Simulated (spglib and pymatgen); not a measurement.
**VO2F: a form to analyse**

Space group Cc (No. 9); a = 8.8574 Å, b = 4.9727 Å, c = 5.1725 Å, α = 90.00°, β = 122.95°, γ = 90.00°

```tsv
atom	site	symmetry	x	y	z
V	4a	1	0.0006	0.2340	0.8105
O	4a	1	0.2947	0.1575	0.1085
O	4a	1	0.4941	0.5417	0.1029
F	4a	1	0.0894	0.5403	0.1145
```

### Question
List the strongest reflections for Fe Kα radiation (λ = 1.93735 Å).

### Answer
Simulated powder pattern, Fe Kα, λ = 1.93735 Å (kinematic, ideal powder, no thermal factors, no anomalous dispersion; the 30 strongest lines at most, above 1 %, up to 2θ = 90°):

```csv
2θ (°),d (Å),I/Imax (%),hkl
30.22,3.716,55,(200)
31.37,3.583,100,(-1 1 1)
43.35,2.623,18,(111)
44.05,2.583,6.2,(-2 0 2)
44.88,2.538,10,(-3 1 1)
45.86,2.486,2.6,(020)
51.80,2.217,9.5,(310)
53.02,2.170,2.7,(002)
53.16,2.165,6.5,(-3 1 2)
53.36,2.157,5.3,(021)
55.65,2.075,2.1,(-4 0 2)
55.91,2.066,4.0,(220)
62.84,1.858,7.3,(400)
65.47,1.791,19,(-2 2 2)
70.80,1.672,8.7,(311)
72.16,1.645,1.7,(-4 2 1)
72.67,1.635,10,(022)
73.05,1.628,5.6,(-5 1 1)
73.06,1.627,9.8,(-3 1 3)
73.56,1.618,1.2,(130)
74.89,1.593,5.8,(-4 2 2)
75.72,1.578,5.0,(-1 3 1)
77.73,1.544,2.1,(202)
79.43,1.516,2.9,(-1 1 3)
81.21,1.488,3.9,(420)
82.07,1.475,3.2,(-6 0 2)
82.67,1.467,3.3,(-5 1 3)
83.10,1.460,2.7,(131)
84.18,1.445,6.3,(-3 3 1)
85.71,1.424,1.0,(510)
```

Coordinates from mp-753203 of the Materials Project (computed, not measured). Worked out with spglib and pymatgen to 0.01 Å.
